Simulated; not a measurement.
Job for the program: R-B3LYP-D3(BJ)/def2-TZVP on C4H11N (SMILES CCCCN).

Input for the program:
```yaml
crystal:
  periodic: [false, false, false]
  atoms:
    - {symbol: C, position_ang: [2.18924260, 0.34593299, -0.27352495]}
    - {symbol: C, position_ang: [0.86469283, -0.24632830, 0.19211284]}
    - {symbol: C, position_ang: [-0.28986194, 0.16405763, -0.71999117]}
    - {symbol: C, position_ang: [-1.63157185, -0.46349481, -0.30894710]}
    - {symbol: N, position_ang: [-2.15811267, -0.04008643, 0.97533997]}
    - {symbol: H, position_ang: [2.99651243, 0.05071257, 0.39270628]}
    - {symbol: H, position_ang: [2.13720889, 1.43283466, -0.28949400]}
    - {symbol: H, position_ang: [2.42857130, 0.00091728, -1.27724715]}
    - {symbol: H, position_ang: [0.93906988, -1.33649743, 0.20784983]}
    - {symbol: H, position_ang: [0.66675346, 0.08820777, 1.21376064]}
    - {symbol: H, position_ang: [-0.38756391, 1.25364683, -0.71388905]}
    - {symbol: H, position_ang: [-0.06383452, -0.14251562, -1.74349415]}
    - {symbol: H, position_ang: [-2.38482829, -0.21571584, -1.06292317]}
    - {symbol: H, position_ang: [-1.53052959, -1.55187545, -0.27898901]}
    - {symbol: H, position_ang: [-1.52725889, -0.31052591, 1.72217431]}
    - {symbol: H, position_ang: [-2.24848971, 0.97073007, 0.99893615]}
basis:
  gaussian:
    orbitals: def2-TZVP
hamiltonian:
  xc: b3lyp
  dispersion: d3bj
relax: {f_tol: 0.003, max_steps: 120}
scf: {lower_state_search: off}
```

Task: What total energy does the run end on?

Result: -213.9069 hartree.

Task: How many basis functions does it have, and what does it roughly cost on one machine?

Result: 221 functions; roughly 40 core-seconds.
